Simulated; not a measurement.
# Si2MoN4 (monolayer): the gap under strain at three levels, part 4 of 5

Wanted: gap changes of Si2MoN4 (monolayer) under several strains (per length; ions relaxed at each).

A semilocal functional, HSE06 and G0W0, plane waves, PAW. Known limits of the many-body steps: not at the basis limit; coarse mesh for a sheet; no spin-orbit coupling; bindings not settled in the k mesh.

So far. Step 19 (Biaxial in xy -3.0 %: PBE+SOC): The gap stands −0.06 eV against PBE, and the valence top moves to (0.333, 0.333, 0.000). Step 20 (Biaxial in xy -3.0 %: HSE06): The gap stands +0.58 eV against PBE, and the valence top moves to (0.333, 0.333, 0.000).

## (21) Uniaxial along x -0.5 %: relaxing the ions

This step: DFT, PBE, plane waves, PAW; PAW set soft_1.

The cell differs from the one that the last finished run ended in (a 2.822 → 2.895 Å, b 2.822 → 2.906 Å).

Contents of input.yaml:

```yaml
crystal:
  lattice:
    - [2.8949360778, 0.0, 0.0]
    - [-1.4474680389, 2.5196866188, 0.0]
    - [0.0, 0.0, 37.2]
  atoms:
    - { symbol: Mo, position: [0.0, 0.0, 0.5] }
    - { symbol: "N", position: [0.3333333333, 0.6666666667, 0.5334989324] }
    - { symbol: "N", position: [0.3333333333, 0.6666666667, 0.4665010676] }
    - { symbol: Si, position: [0.3333333333, 0.6666666667, 0.580480695] }
    - { symbol: Si, position: [0.3333333333, 0.6666666667, 0.419519305] }
    - { symbol: "N", position: [0.6666666667, 0.3333333333, 0.5941355079] }
    - { symbol: "N", position: [0.6666666667, 0.3333333333, 0.4058644921] }
  periodic: [true, true, false]
kpoints:
  mp_grid: { grid: [6, 6, 1] }
hamiltonian:
  xc: pbe
  pseudopotentials: { kind: paw, paw: { folder: soft_1 } }
scf:
  occupations: { method: fermi_dirac, width: 0.02 }
relax:
  f_tol: 0.01
```

On the command line:

```
$ dft run input.yaml --threads 2 --pin off --max-ram 92160MiB --backend cuda --events-out ev --progress --plain --runs-dir out --devices 1 --max-vram 13GiB
```

Numbers of over 12 decimals in the logs are rounded to 6 here.

Output:

```text
GPUs: using 1 of 1 available (devices: 1).
[...]
GPU FFT provider: cuFFT
GPU libraries: cuBLAS 13.8.2, cuFFT 12.4.0, cuSOLVER 12.3.4
Crystal: 7 atoms, lattice volume = 271.349 Å³
Basis set: ecut = 420 eV, 5281 PW (Γ), exchange–correlation on 40×40×500 points (8 copies of the dense FFT grid, shifted against one another)
Bands: 28, of which v1, the nominal top of the filled ones, is band 21 counted from 1 (20 counted from 0)
[...]
- [2.8949360778, 0.0, 0.0]
    - [-1.4474680389, 2.5196866188, 0.0]
    - [0.0, 0.0, 37.2]
  atoms:
    - { symbol: Mo, position: [0.000714368, 0.00142874, 0.5] }
    - { symbol: N, position: [0.333852, 0.667705, 0.533551] }
    - { symbol: N, position: [0.333852, 0.667705, 0.466449] }
    - { symbol: Si, position: [0.333147, 0.666294, 0.580520] }
    - { symbol: Si, position: [0.333147, 0.666294, 0.419480] }
    - { symbol: N, position: [0.665977, 0.331954, 0.594246] }
    - { symbol: N, position: [0.665977, 0.331954, 0.405754] }
[key lines of the parts left out:]
SCF converged after 4 iterations
Free energy (F): -7770.121529 eV
Fermi energy:    -4.490711 eV
```

Elapsed: 8.2 s, on 1 × NVIDIA H100 80GB HBM3 (shared by 6 runs) with 2 threads of AMD EPYC 7R13 (Zen 3), shared host; peak memory 0.96 GiB.

Step by step:

| step | energy less that of the first step (eV) | largest force component (eV/Å) |
| --- | --- | --- |
| 1 | 0.0000 | 0.0647 |
| 2 | -0.0003 | 0.0417 |
| 3 | -0.0004 | 0.0133 |
| 4 | -0.0004 | 0.0024 |

Forces are held to the 4 operations that the run works with; a distortion that breaks them can't arise in this run.

The relaxed structure:

```xyz
7
Lattice="2.8949 0.0000 0.0000 -1.4475 2.5197 0.0000 0.0000 0.0000 37.2000" Properties=species:S:1:pos:R:3
Mo    0.0000    0.0036   18.6000
N     0.0000    1.6824   19.8481
N     0.0000    1.6824   17.3519
Si    0.0000    1.6789   21.5953
Si    0.0000    1.6789   15.6047
N     1.4475    0.8364   22.1059
N     1.4475    0.8364   15.0941
```

## (22) Uniaxial along x -0.5 %: PBE

Contents of input.yaml:

```yaml
crystal:
  lattice:
    - [2.8949360778, 0.0, 0.0]
    - [-1.4474680389, 2.5196866188, 0.0]
    - [0.0, 0.0, 37.2]
  atoms:
    - { symbol: Mo, position: [0.0007143685, 0.0014287369, 0.5] }
    - { symbol: "N", position: [0.3338523027, 0.6677046054, 0.5335514336] }
    - { symbol: "N", position: [0.3338523027, 0.6677046054, 0.4664485664] }
    - { symbol: Si, position: [0.3331467955, 0.666293591, 0.580520089] }
    - { symbol: Si, position: [0.3331467955, 0.666293591, 0.419479911] }
    - { symbol: "N", position: [0.6659770509, 0.3319541019, 0.5942456207] }
    - { symbol: "N", position: [0.6659770509, 0.3319541019, 0.4057543793] }
  periodic: [true, true, false]
kpoints:
  mp_grid: { grid: [9, 9, 1] }
  band_path:
    path: [[0.0, 0.0, 0.0], [0.5, 0.0, 0.0], [0.3333333333, 0.3333333333, 0.0]]
    npoints: 1
hamiltonian:
  xc: pbe
  pseudopotentials: { kind: paw, paw: { folder: soft_1 } }
scf:
  occupations: { method: fermi_dirac, width: 0.02 }
  n_extra_bands: 6
output:
  eigenvalues: true
  forces: true
  stress: true
```

Output:

```text
[...]
GPUs: using 1 of 1 available (devices: 1).
[...]
GPU FFT provider: cuFFT
GPU libraries: cuBLAS 13.8.2, cuFFT 12.4.0, cuSOLVER 12.3.4
Crystal: 7 atoms, lattice volume = 271.349 Å³
Basis set: ecut = 420 eV, 5281 PW (Γ), exchange–correlation on 40×40×500 points (8 copies of the dense FFT grid, shifted against one another)
[...]
k-point 0: bands = [... 17 lower, -7.8958, -7.8708, -7.6860, -5.3735, -2.5939, -2.5426, -2.2459, -2.2220, ... 2 higher]
  k-point 1: bands = [... 17 lower, -8.1580, -8.0977, -7.4861, -5.6164, -2.7646, -2.5832, -2.3227, -1.9092, ... 2 higher]
  k-point 2: bands = [... 17 lower, -8.5658, -8.4298, -7.6104, -6.3162, -2.6663, -2.6367, -2.0433, -1.2430, ... 2 higher]
  k-point 24: bands = [... 17 lower, -7.9992, -7.9783, -7.8275, -6.5755, -2.6865, -1.8888, -1.3989, -0.6509, ... 2 higher]
[key lines of the parts left out:]
SCF converged after 11 iterations
Free energy (F): -7770.123293 eV
Fermi energy:    -4.488157 eV
P = ½ c Tr σ = 1.7481 N/m
```

Wall time 14 s (1 × NVIDIA H100 80GB HBM3 (shared by 6 runs) with 2 threads); peak memory 0.95 GiB; 11 s of CPU time.

This step gave:

```yaml
gap: 1.785 eV
valence_top_at: Γ
conduction_bottom_at: K
least_direct_gap: 2.081 eV
ionisation_potential_top_face: 5.374 eV
electron_affinity_top_face: 3.589 eV
```

The gap is indirect, with the least direct gap 0.30 eV higher.

## (23) Uniaxial along x -0.5 %: G0W0

This step: G0W0 on PBE, plane waves, PAW; PAW set soft_1.

input.yaml, the sections that differ from step 22:

```yaml
kpoints:
  mp_grid: { grid: [9, 9, 1] }
scf:
  occupations: { method: fixed }
gw:
  n_empty_bands: 362
  ecut_chi: 70.0
  qp_bands: [v2, c2]
  qp_kpoints: band_edges
  screening: { model: contour_deformation }
# crystal, hamiltonian: as in step 22
# output: removed
```

Output:

```text
GPUs: using 1 of 1 available (devices: 1).
[...]
GPU FFT provider: cuFFT
GPU libraries: cuBLAS 13.8.2, cuFFT 12.4.0, cuSOLVER 12.3.4
Crystal: 7 atoms, lattice volume = 271.349 Å³
Basis set: ecut = 420 eV, 5281 PW (Γ)
Bands: 28, of which v1, the nominal top of the filled ones, is band 21 counted from 1 (20 counted from 0)
Symmetry: 4 space group operations
[...]
k-points: 25 of 81 (time reversal used)
[...]
1    23     -2.5833   -15.3433    -3.9366   -20.3534  0.7471    -1.4817    -1.5098  root
[...]
22    20     -7.6467   -21.4025     3.5914   -17.3176  0.7518    -8.1452    -8.1402  root
    22    21     -6.0373   -20.8506     1.3293   -19.6154  0.7540    -5.9434    -5.9432  root
    22    22     -3.0927   -17.2101    -3.6449   -21.8855  0.7470    -2.0387    -2.0622  root
    22    23     -1.4779   -16.3265    -5.0709   -22.4710  0.7268    -0.3603    -0.4042  root
[key lines of the parts left out:]
SCF converged after 11 iterations
Free energy (F): -7770.123237 eV
Fermi energy:    -5.373549 eV
```

Elapsed: 2.2 min, on 1 × NVIDIA H100 80GB HBM3 (shared by 6 runs) with 2 threads; peak memory 2.5 GiB.

Numbers from this step:

- bands summed: 383
- plane waves in the screening matrix: 297
- G0W0 gap on the mesh: 2.669 eV
- k of the valence top: 0, 0, 0
- k of the conduction bottom: 0.3333, 0.3333, 0
- starting gap on the mesh: 1.785 eV
- least direct G0W0 gap on the computed points: 2.911 eV

The gap on the mesh goes from 1.78 eV to 2.67 eV, a correction of +0.88 eV. Between the two edge states, bare exchange in place of the xc potential would open the gap by 5.31 eV, and correlation takes back 4.42 eV.

## (24) Uniaxial along x -0.5 %: excitons

This step: Bethe-Salpeter equation with static RPA screening on PBE, plane waves, PAW; PAW set soft_1.

input.yaml, as its differences from that of step 23:

```diff
@@ -15,3 +15,3 @@
 kpoints:
-  mp_grid: { grid: [9, 9, 1] }
+  mp_grid: { grid: [12, 12, 1] }
 hamiltonian:
@@ -22,6 +22,14 @@
 gw:
-  n_empty_bands: 362
-  ecut_chi: 70.0
-  qp_bands: [v2, c2]
-  qp_kpoints: band_edges
-  screening: { model: contour_deformation }
+  n_empty_bands: 127
+  ecut_chi: 90
+  qp_bands: [v1, c1]
+  qp_kpoints: []
+  bse:
+    transition_bands: [v2, c4]
+    qp_source: scissors
+    spin: singlet
+    broadening: 0.05
+    e_max: 5
+    de: 0.05
+    n_excitons: 12
+    scissors: 0.83
```

Output:

```text
GPUs: using 1 of 1 available (devices: 1).
[...]
GPU FFT provider: cuFFT
GPU libraries: cuBLAS 13.8.2, cuFFT 12.4.0, cuSOLVER 12.3.4
Crystal: 7 atoms, lattice volume = 271.349 Å³
Basis set: ecut = 420 eV, 5281 PW (Γ)
Bands: 28, of which v1, the nominal top of the filled ones, is band 21 counted from 1 (20 counted from 0)
Symmetry: 4 space group operations
[...]
k-points: 43 of 144 (time reversal used)
[...]
k-point 42: bands = [... 17 lower, -8.1425, -7.8852, -7.7934, -6.3177, -2.8817, -1.6041, -1.1632, -0.5840, ... 3 higher]
  ° read free of the cell's end (the report's vacuum.weakly_bound_levels)
--- G₀W₀: static screening alone, 144 q-points, 127 empty bands' worth ---
[...]
no quasiparticle row is asked (gw.qp_kpoints: []): no self-energy is formed
[...]
direct gap over the transition bands E_g = 2.9115 eV
[...]
solver: dense (1152 poles)
[...]
[key lines of the parts left out:]
SCF converged after 12 iterations
Free energy (F): -7770.123269 eV
Fermi energy:    -5.373408 eV
```

Run time: 93 s. Hardware: 1 × NVIDIA H100 80GB HBM3 (shared by 6 runs) with 2 threads; peak memory 2.6 GiB.

This step gave:

```
lowest singlet exciton                                         : 2.294 eV
binding of the lowest state below the direct gap               : 0.6171 eV
first strong exciton (over a fiftieth of the strongest listed) : 2.294 eV
direct gap of the transition levels                            : 2.912 eV
transitions in the window                                      : 1152
```

The lowest singlet stands at 2.294 eV, 0.617 eV under the least direct gap on its mesh.

## (25) Uniaxial along x -0.5 %: PBE+SOC

This step: DFT, PBE with spin-orbit coupling, plane waves, PAW; PAW set soft_1.

input.yaml, as its differences from that of step 24:

```diff
@@ -15,21 +15,18 @@
 kpoints:
-  mp_grid: { grid: [12, 12, 1] }
+  mp_grid: { grid: [9, 9, 1] }
+  band_path:
+    path: [[0.0, 0.0, 0.0], [0.5, 0.0, 0.0], [0.3333333333, 0.3333333333, 0.0]]
+    npoints: 1
 hamiltonian:
   xc: pbe
-  pseudopotentials: { kind: paw, paw: { folder: soft_1 } }
+  pseudopotentials: { kind: paw_fr, paw: { folder: soft_1 } }
 scf:
-  occupations: { method: fixed }
-gw:
-  n_empty_bands: 127
-  ecut_chi: 90
-  qp_bands: [v1, c1]
-  qp_kpoints: []
-  bse:
-    transition_bands: [v2, c4]
-    qp_source: scissors
-    spin: singlet
-    broadening: 0.05
-    e_max: 5
-    de: 0.05
-    n_excitons: 12
-    scissors: 0.83
+  occupations: { method: fermi_dirac, width: 0.02 }
+  n_extra_bands: 12
+magnetization:
+  noncollinear: true
+  spin_orbit: true
+output:
+  eigenvalues: true
+  forces: true
+  stress: true
```

Output:

```text
[...]
GPUs: using 1 of 1 available (devices: 1).
[...]
GPU FFT provider: cuFFT
GPU libraries: cuBLAS 13.8.2, cuFFT 12.4.0, cuSOLVER 12.3.4
Crystal: 7 atoms, lattice volume = 271.349 Å³
Basis set: ecut = 420 eV, 5281 PW (Γ), exchange–correlation on 40×40×500 points (8 copies of the dense FFT grid, shifted against one another)
[...]
k-point 1: bands = [... 38 lower, -7.4866, -7.4866, -5.6158, -5.6158, -2.7776, -2.7776, -2.5762, -2.5762, ... 8 higher]
  k-point 2: bands = [... 38 lower, -7.6104, -7.6104, -6.3150, -6.3150, -2.7008, -2.7008, -2.6069, -2.6069, ... 8 higher]
  k-point 24: bands = [... 38 lower, -7.8283, -7.8252, -6.6123, -6.5374, -2.7010, -2.6807, -1.9430, -1.8327, ... 8 higher]
[key lines of the parts left out:]
SCF converged after 10 iterations
Magnetization: |M| = 0.0000 μB,  M = (+0.0000, +0.0000, +0.0000) μB
Free energy (F): -7771.297926 eV
Fermi energy:    -4.488463 eV
P = ½ c Tr σ = 1.7429 N/m
```

Elapsed: 10 s, on 1 × NVIDIA H100 80GB HBM3 (shared by 6 runs) with 2 threads; peak memory 1 GiB.

This step gave:

| Quantity | Value |
| --- | --- |
| gap | 1.782 eV |
| valence top at | Γ |
| conduction bottom at | K |
| least direct gap | 2.013 eV |
| ionisation potential (top face) | 5.373 eV |
| electron affinity (top face) | 3.591 eV |

The gap is that of PBE.

## (26) Uniaxial along x -0.5 %: HSE06

This step: DFT, HSE06, plane waves, PAW; PAW set soft_1.

input.yaml, as its differences from that of step 25:

```diff
@@ -15,3 +15,3 @@
 kpoints:
-  mp_grid: { grid: [9, 9, 1] }
+  mp_grid: { grid: [6, 6, 1] }
   band_path:
@@ -20,13 +20,8 @@
 hamiltonian:
-  xc: pbe
-  pseudopotentials: { kind: paw_fr, paw: { folder: soft_1 } }
+  xc: hse06
+  pseudopotentials: { kind: paw, paw: { folder: soft_1 } }
 scf:
-  occupations: { method: fermi_dirac, width: 0.02 }
-  n_extra_bands: 12
-magnetization:
-  noncollinear: true
-  spin_orbit: true
+  occupations: { method: fixed }
+  n_extra_bands: 6
 output:
   eigenvalues: true
-  forces: true
-  stress: true
```

Output:

```text
[...]
GPUs: using 1 of 1 available (devices: 1).
[...]
GPU FFT provider: cuFFT
GPU libraries: cuBLAS 13.8.2, cuFFT 12.4.0, cuSOLVER 12.3.4
Crystal: 7 atoms, lattice volume = 271.349 Å³
Basis set: ecut = 420 eV, 5281 PW (Γ)
Bands: 27, of which v1, the nominal top of the filled ones, is band 21 counted from 1 (20 counted from 0)
Symmetry: 4 space group operations
[...]
k-points: 13 of 36 (time reversal used)
[...]
k-point 0: bands = [... 17 lower, -8.7550, -8.7283, -8.6339, -5.9644, -2.2943, -2.2374, -1.8067, -1.7803, ... 2 higher]
  k-point 1: bands = [... 17 lower, -9.2784, -9.2427, -8.4815, -6.6197, -2.4694, -2.3335, -1.7779, -1.0820, ... 2 higher]
  k-point 2: bands = [... 17 lower, -9.5752, -8.6822, -8.4879, -7.3278, -2.2489, -2.2283, -1.7313, -0.7014, ... 2 higher]
  k-point 12: bands = [... 17 lower, -9.5355, -8.8035, -8.4773, -6.9483, -2.6463, -1.2860, -1.1165, -0.3220, ... 2 higher]
  the weakly bound empty levels are not read free of the cell's end (exact_exchange)
[key lines of the parts left out:]
Free energy (F): -7772.898389 eV
Fermi energy:    -5.964377 eV
```

Wall time 20 s (1 × NVIDIA H100 80GB HBM3 (shared by 6 runs) with 2 threads); peak memory 1.7 GiB; 22 s of CPU time.

This step gave:

| Quantity | Value |
| --- | --- |
| gap | 2.341 eV |
| valence top at | Γ |
| conduction bottom at | K |
| least direct gap | 2.573 eV |
| ionisation potential (top face) | 5.964 eV |
| electron affinity (top face) | 3.624 eV |

The gap stands +0.56 eV against PBE.

## (27) Uniaxial along y -4.0 %: relaxing the ions

This step: DFT, PBE, plane waves, PAW; PAW set soft_1.

The cell differs from the one that the last finished run ended in (a 2.895 → 2.909 Å, b 2.906 → 2.823 Å, γ 119.9 → 121.0°).

Contents of input.yaml:

```yaml
crystal:
  lattice:
    - [2.9094834953, 0.0, 0.0]
    - [-1.4547417477, 2.418899154, 0.0]
    - [0.0, 0.0, 37.2]
  atoms:
    - { symbol: Mo, position: [0.0, 0.0, 0.5] }
    - { symbol: "N", position: [0.3333333333, 0.6666666667, 0.5334989324] }
    - { symbol: "N", position: [0.3333333333, 0.6666666667, 0.4665010676] }
    - { symbol: Si, position: [0.3333333333, 0.6666666667, 0.580480695] }
    - { symbol: Si, position: [0.3333333333, 0.6666666667, 0.419519305] }
    - { symbol: "N", position: [0.6666666667, 0.3333333333, 0.5941355079] }
    - { symbol: "N", position: [0.6666666667, 0.3333333333, 0.4058644921] }
  periodic: [true, true, false]
kpoints:
  mp_grid: { grid: [8, 8, 1] }
hamiltonian:
  xc: pbe
  pseudopotentials: { kind: paw, paw: { folder: soft_1 } }
scf:
  occupations: { method: fermi_dirac, width: 0.02 }
relax:
  f_tol: 0.01
```

Output:

```text
GPUs: using 1 of 1 available (devices: 1).
[...]
GPU FFT provider: cuFFT
GPU libraries: cuBLAS 13.8.2, cuFFT 12.4.0, cuSOLVER 12.3.4
Crystal: 7 atoms, lattice volume = 261.804 Å³
Basis set: ecut = 420 eV, 5145 PW (Γ), exchange–correlation on 40×40×500 points (8 copies of the dense FFT grid, shifted against one another)
Bands: 28, of which v1, the nominal top of the filled ones, is band 21 counted from 1 (20 counted from 0)
[...]
- [2.9094834953, 3.007026046201673e-11, 0.0]
    - [-1.454741747675, 2.418899, 0.0]
    - [0.0, 0.0, 37.2]
  atoms:
    - { symbol: Mo, position: [-0.00668576, -0.013372, 0.500000] }
    - { symbol: N, position: [0.328800, 0.657600, 0.533956] }
    - { symbol: N, position: [0.328800, 0.657600, 0.466044] }
    - { symbol: Si, position: [0.334825, 0.669650, 0.580837] }
    - { symbol: Si, position: [0.334825, 0.669650, 0.419163] }
    - { symbol: N, position: [0.673051, 0.346102, 0.595166] }
    - { symbol: N, position: [0.673051, 0.346102, 0.404834] }
[key lines of the parts left out:]
SCF converged after 2 iterations
Free energy (F): -7769.921104 eV
Fermi energy:    -4.426013 eV
```

Wall time 13 s (1 × NVIDIA H100 80GB HBM3 (shared by 6 runs) with 2 threads); peak memory 0.97 GiB.

The steps of the relaxation:

| step | energy less that of the first step (eV) | largest force component (eV/Å) |
| --- | --- | --- |
| 1 | 0.0000 | 0.7339 |
| 2 | -0.0293 | 0.4707 |
| 3 | -0.0403 | 0.0911 |
| 4 | -0.0407 | 0.0605 |
| 5 | -0.0409 | 0.0010 |
| 6 | -0.0409 | 0.0011 |

The run keeps the 4 symmetry operations that it works with, so distortions that break them were not tested.

The atoms that moved most (Å):

| atom | dx | dy | dz | length |
| --- | --- | --- | --- | --- |
| N7 | 0.000 | 0.031 | -0.038 | 0.049 |
| N6 | 0.000 | 0.031 | 0.038 | 0.049 |
| Mo1 | 0.000 | -0.032 | 0.000 | 0.032 |
| N2 | 0.000 | -0.022 | 0.017 | 0.028 |
| N3 | 0.000 | -0.022 | -0.017 | 0.028 |
| Si4 | 0.000 | 0.007 | 0.013 | 0.015 |
| Si5 | 0.000 | 0.007 | -0.013 | 0.015 |

The relaxed structure:

```cif
data_structure
_symmetry_space_group_name_H-M 'P 1'
_symmetry_Int_Tables_number 1
_cell_length_a 2.9095
_cell_length_b 2.8226
_cell_length_c 37.2000
_cell_angle_alpha 90.000
_cell_angle_beta 90.000
_cell_angle_gamma 121.023
_cell_volume 261.80
loop_
_atom_site_label
_atom_site_type_symbol
_atom_site_fract_x
_atom_site_fract_y
_atom_site_fract_z
_atom_site_occupancy
Mo1 Mo 0.99331 0.98663 0.50000 1
N2 N 0.32880 0.65760 0.53396 1
N3 N 0.32880 0.65760 0.46604 1
Si4 Si 0.33483 0.66965 0.58084 1
Si5 Si 0.33483 0.66965 0.41916 1
N6 N 0.67305 0.34610 0.59517 1
N7 N 0.67305 0.34610 0.40483 1
```

(Continued in part 5 of 5.)

[Paths, hosts, dates, memory and timing lines, banners, echoed tables and standing remarks are left out of the program output.]

[Logs are printed without paths, hosts, clocks, repeated set-up lines and the standing remarks that a program may print on its own settings, such as how far it seeks lower states.]

[Runs of the session that timed out or met a known fault of the program may be left out.]

[Cells called generated may have been cut or substituted from an entry of the Crystallography Open Database or the Materials Project.]

[Hosts, paths, dates, database ids (printed as entryN), source tags and the programs' standing remarks are cut or masked in the printed files.]
